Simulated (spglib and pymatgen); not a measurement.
Simulated powder pattern, Fe Kα, λ = 1.93735 Å (kinematic, ideal powder, no thermal factors, no anomalous dispersion; the 14 strongest lines at most, above 1 %, up to 2θ = 90°):

| 2θ (°) | I/Imax (%) |
|---|---|
| 13.84 | 8.7 |
| 24.09 | 8.2 |
| 34.43 | 16 |
| 37.18 | 10 |
| 42.38 | 12 |
| 42.46 | 8.4 |
| 49.34 | 14 |
| 49.41 | 100 |
| 51.50 | 9.5 |
| 61.55 | 12 |
| 65.46 | 15 |
| 67.03 | 18 |
| 72.41 | 11 |
| 87.66 | 9.9 |

Problem. Pick the candidate that matches the pattern.
A) Lu2Mn12P7, P-6 (No. 174), a = b = 9.4858 Å, c = 3.5878 Å, α = β = 90.00°, γ = 120.00°
B) ErPS, Pnma (No. 62), a = 5.2999 Å, b = 5.2773 Å, c = 16.5691 Å, α = β = γ = 90.00°
C) Er2Ni12P7, P-6 (No. 174), a = b = 8.9538 Å, c = 3.6512 Å, α = β = 90.00°, γ = 120.00°
D) Er2Mn12P7, P-6 (No. 174), a = b = 9.2835 Å, c = 3.5831 Å, α = β = 90.00°, γ = 120.00°

Solution. D, Er2Mn12P7, P-6 (No. 174), a = b = 9.2835 Å, c = 3.5831 Å, α = β = 90.00°, γ = 120.00°

Other candidates: Lu2Mn12P7, DFT-relaxed, Materials Project mp-865350; ErPS, DFT-relaxed, Materials Project mp-1191596; Er2Ni12P7, DFT-relaxed, Materials Project mp-540772.

The structure is the DFT-relaxed one (GGA, GGA+U or r2SCAN) of Materials Project entry mp-1191019. Analysis: spglib and pymatgen, 0.01 Å.
